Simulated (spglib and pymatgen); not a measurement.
A powder of Ba₂Co₄ClO₇ is trigonal.

Simulated powder pattern, Cu Kα, λ = 1.54184 Å (kinematic, ideal powder, no thermal factors, no anomalous dispersion; the 18 strongest lines at most, above 1 %, up to 2θ = 90°):

| 2θ (°) | I/Imax (%) |
|---|---|
| 5.76 | 100 |
| 17.94 | 8.6 |
| 18.25 | 8.5 |
| 22.41 | 9.5 |
| 29.11 | 17 |
| 31.15 | 39 |
| 32.65 | 15 |
| 33.32 | 11 |
| 36.17 | 8.9 |
| 43.15 | 16 |
| 44.53 | 4.7 |
| 45.75 | 21 |
| 55.42 | 7.2 |
| 56.38 | 6.6 |
| 63.82 | 4.8 |
| 64.95 | 11 |
| 68.42 | 6.4 |
| 72.72 | 6.5 |

Problem. Assign Miller indices and find the cell.

Solution. Centring R, a = b = 5.7430 Å, c = 46.0198 Å, α = β = 90.00°, γ = 120.00°. Lines: 5.76° (0003), 17.94° (1 0 -1 1), 18.25° (0 1 -1 2), 22.41° (1 0 -1 7), 29.11° (0 0 0 15), 31.15° (1 1 -2 0), 32.65° (0 1 -1 14), 33.32° (1 1 -2 6), 36.17° (0 2 -2 1), 43.15° (1 1 -2 15), 44.53° (0 2 -2 13), 45.75° (2 0 -2 14), 55.42° (3 0 -3 0), 56.38° (1 2 -3 14), 63.82° (3 0 -3 15)+(0 3 -3 15), 64.95° (2 2 -4 0), 68.42° (0 2 -2 28), 72.72° (2 2 -4 15). The structure behind the pattern has space group R-3m, hexagonal axes (No. 166); the lines alone need not fix it.

Structure: Materials Project mp-646670, relaxed with DFT. Analysis: spglib and pymatgen, 0.01 Å.
